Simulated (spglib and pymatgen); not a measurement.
Film: NdIn2Rh, Cmcm (No. 63), a = 4.4351 Å, b = 10.2612 Å, c = 7.9529 Å, α = β = γ = 90.00°.

Substrate: Pt, Fm-3m (No. 225), a = b = c = 3.9432 Å, α = β = γ = 90.00°; face (001).

Problem. How well do low-index faces of NdIn2Rh match Pt (001)? Give a small common cell within about 3 % in length and 1 % in angle.

Solution. Several could match; the one computed here: lattice matching after Zur and McGill, cells up to 250 Å², about 3 % in length and 1 % in angle, strain as put on the film; geometry alone, chemistry at the interface ignored.

```csv
film face,film meshes,substrate meshes,area (Å²),side 1 (Å),side 2 (Å),angle (°),strain 1 (%),strain 2 (%)
(100),3,32,248.8,7.89,31.55,90.0,-0.8,+2.5
(010),7,32,248.8,7.89,31.55,90.0,-0.8,+1.6
(001),4,12,93.3,8.36,11.50,76.0,-0.4,+2.8
(110),5,28,217.7,5.58,39.04,90.0,-0.2,-1.8
```

Pt: Structure: Materials Project mp-126, relaxed with DFT.

Coordinates from mp-1206811 of the Materials Project (computed, not measured). Analysis: spglib and pymatgen, 0.01 Å.
